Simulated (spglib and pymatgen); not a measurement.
# FeAg2SnS4 in I-42m

Space group I-42m (No. 121); a = 5.603 Å, b = 5.603 Å, c = 11.875 Å, α = 90.00°, β = 90.00°, γ = 90.00°

| atom | site | symmetry | x | y | z |
|---|---|---|---|---|---|
| Fe | 2a | -42m | 0.0000 | 0.0000 | 0.0000 |
| Ag | 4d | -4.. | 0.0000 | 0.5000 | 0.2500 |
| Sn | 2b | -42m | 0.0000 | 0.0000 | 0.5000 |
| S | 8i | ..m | 0.2345 | 0.2345 | 0.1144 |

In the conventional cell, repeated periodically, the Ag atom at (0.0000, 0.5000, 0.2500) of the first cell is replaced by Sc; no atom relaxes.

Question: What space group results, and how do the sites split?

Answer: Tetragonal, point group -4 (order 4, from 8), Pearson symbol tP16. Sites in one of the equivalent settings:

Space group P-4 (No. 81); a = 5.6031 Å, b = 5.6031 Å, c = 11.8751 Å, α = 90.00°, β = 90.00°, γ = 90.00°

```json
[
 {"atom": "Fe", "site": "2g", "symmetry": "2..", "x": "0.0000", "y": "0.5000", "z": "0.2500"},
 {"atom": "Ag", "site": "1a", "symmetry": "-4..", "x": "0.0000", "y": "0.0000", "z": "0.0000"},
 {"atom": "Sc", "site": "1c", "symmetry": "-4..", "x": "0.5000", "y": "0.5000", "z": "0.0000"},
 {"atom": "Sn", "site": "2g", "symmetry": "2..", "x": "0.5000", "y": "0.0000", "z": "0.2500"},
 {"atom": "S", "site": "4h", "symmetry": "1", "x": "0.2345", "y": "0.2655", "z": "0.1356"},
 {"atom": "Ag", "site": "1d", "symmetry": "-4..", "x": "0.5000", "y": "0.5000", "z": "0.5000"},
 {"atom": "Ag", "site": "1b", "symmetry": "-4..", "x": "0.0000", "y": "0.0000", "z": "0.5000"},
 {"atom": "S", "site": "4h", "symmetry": "1", "x": "0.2655", "y": "0.2345", "z": "0.6356"}
]
```

Structure: Materials Project mp-20002, relaxed with DFT. By spglib and pymatgen, symprec 0.01 Å.
